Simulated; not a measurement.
Species: H$_{3}$Ge, SMILES `[GeH3]` (charge 0, multiplicity 2).

Task: Give a relaxed geometry from B3LYP-D3(BJ)/def2-SVP.

Result: the end point of this relaxation (outside a Z-matrix the atoms follow the SMILES, hydrogens last).
Z-matrix (Å, degrees):
```
Ge
H 1 1.5476
H 1 1.5476 2 110.61
H 1 1.5476 2 110.61 3 -122.91
```
